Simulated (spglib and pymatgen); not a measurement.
Space group P4₂nm (No. 102); a = b = 5.6491 Å, c = 6.0408 Å, α = β = γ = 90.00°

| atom | site | symmetry | x | y | z |
|---|---|---|---|---|---|
| Mg | 2a | 2.mm | 0.0000 | 0.0000 | 0.9997 |
| B | 4c | ..m | 0.2606 | 0.2606 | 0.2441 |
| H | 8d | 1 | 0.1996 | 0.4597 | 0.3030 |
| H | 4c | ..m | 0.1204 | 0.1204 | 0.3234 |
| H | 4c | ..m | 0.2665 | 0.2665 | 0.0439 |

All B atoms are moved by 0.15 Å along [010], the rest is kept.

What space group results, and how do the sites split?

Monoclinic, point group m (order 2, from 8), Pearson symbol mP22. Geometry alone; nothing is said of energy. Sites in one of the equivalent settings:

Space group Pc (No. 7); a = b = 5.6491 Å, c = 8.2707 Å, α = γ = 90.00°, β = 133.08°

```json
[
 {"atom": "Mg", "site": "2a", "symmetry": "1", "x": "0.0003", "y": "0.7500", "z": "0.0003"},
 {"atom": "B", "site": "2a", "symmetry": "1", "x": "0.0431", "y": "0.0106", "z": "0.7559"},
 {"atom": "B", "site": "2a", "symmetry": "1", "x": "0.5219", "y": "0.5106", "z": "0.2559"},
 {"atom": "H", "site": "2a", "symmetry": "1", "x": "0.8966", "y": "0.2097", "z": "0.6970"},
 {"atom": "H", "site": "2a", "symmetry": "1", "x": "0.2373", "y": "0.4496", "z": "0.1970"},
 {"atom": "H", "site": "2a", "symmetry": "1", "x": "0.4974", "y": "0.7097", "z": "0.1970"},
 {"atom": "H", "site": "2a", "symmetry": "1", "x": "0.1567", "y": "0.0504", "z": "0.1970"},
 {"atom": "H", "site": "2a", "symmetry": "1", "x": "0.7969", "y": "0.1296", "z": "0.1766"},
 {"atom": "H", "site": "2a", "symmetry": "1", "x": "0.5562", "y": "0.3704", "z": "0.1766"},
 {"atom": "H", "site": "2a", "symmetry": "1", "x": "0.2226", "y": "0.0165", "z": "0.9561"},
 {"atom": "H", "site": "2a", "symmetry": "1", "x": "0.6896", "y": "0.5165", "z": "0.4561"}
]
```

Coordinates from mp-1192119 of the Materials Project (computed, not measured). (spglib and pymatgen; tolerance 0.01 Å.)
